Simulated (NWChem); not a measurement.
|  | SMILES | formula | geometry optimised at |
|---|---|---|---|
| A | [F][PbH] | PbHF, singlet | PBE0-D3(BJ)/def2-TZVP |
| B | C=C([SiH3])C#C | C4H6Si | B3LYP/6-31G* (spherical d) |
| C | C=C([SiH](F)F)Cl | C2H3ClF2Si | PBE0/def2-SVP |
| D | F[C@@H]1[C@H](F)[C@H]1Cl | C3H3ClF2 | PBE-D3(BJ)/def2-SVP |

Task: Rank by dipole moment, lowest first, as NWChem gives it at r2SCAN/def2-SVP; def2 core potentials past Kr. Flexible species stand in one conformer each, which need not be the lowest.

Result: B (0.48 D), D (1.17 D), C (1.61 D), A (3.40 D)
